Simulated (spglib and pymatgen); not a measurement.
**YEr3: a form to analyse**

A powder of YEr3 is hexagonal.

Simulated powder pattern, Mo Kα, λ = 0.71073 Å (kinematic, ideal powder, no thermal factors, no anomalous dispersion; the 18 strongest lines at most, above 1 %, up to 2θ = 45°):

```json
[
 {"2θ (°)": "9.82", "I/Imax (%)": "4.1"},
 {"2θ (°)": "13.05", "I/Imax (%)": "23"},
 {"2θ (°)": "14.70", "I/Imax (%)": "23"},
 {"2θ (°)": "14.99", "I/Imax (%)": "100"},
 {"2θ (°)": "19.71", "I/Imax (%)": "16"},
 {"2θ (°)": "22.71", "I/Imax (%)": "22"},
 {"2θ (°)": "25.77", "I/Imax (%)": "23"},
 {"2θ (°)": "27.16", "I/Imax (%)": "27"},
 {"2θ (°)": "27.32", "I/Imax (%)": "20"},
 {"2θ (°)": "30.24", "I/Imax (%)": "4.8"},
 {"2θ (°)": "34.61", "I/Imax (%)": "9.3"},
 {"2θ (°)": "35.81", "I/Imax (%)": "17"},
 {"2θ (°)": "37.67", "I/Imax (%)": "9.7"},
 {"2θ (°)": "38.15", "I/Imax (%)": "4.5"},
 {"2θ (°)": "39.68", "I/Imax (%)": "6.0"},
 {"2θ (°)": "39.87", "I/Imax (%)": "3.9"},
 {"2θ (°)": "41.80", "I/Imax (%)": "10.0"},
 {"2θ (°)": "42.71", "I/Imax (%)": "6.2"}
]
```

Problem. Index the lines and give the lattice centring and cell parameters.

Solution. Centring P, a = b = 7.221 Å, c = 5.555 Å, α = β = 90.00°, γ = 120.00°. Lines: 9.82° (1 0 -1 1), 13.05° (2 0 -2 0), 14.70° (0002), 14.99° (2 0 -2 1), 19.71° (2 0 -2 2), 22.71° (2 2 -4 0), 25.77° (2 0 -2 3), 27.16° (2 2 -4 2), 27.32° (4 0 -4 1), 30.24° (4 0 -4 2), 34.61° (4 0 -4 3), 35.81° (4 2 -6 1)+(3 0 -3 4), 37.67° (2 2 -4 4)+(5 1 -6 1), 38.15° (4 2 -6 2), 39.68° (2 0 -2 5), 39.87° (6 0 -6 0), 41.80° (4 2 -6 3), 42.71° (6 0 -6 2). The structure behind the pattern has space group P6₃/mmc (No. 194); the lines alone need not fix it.

Coordinates from mp-1187847 of the Materials Project (computed, not measured). Worked out with spglib and pymatgen to 0.01 Å.
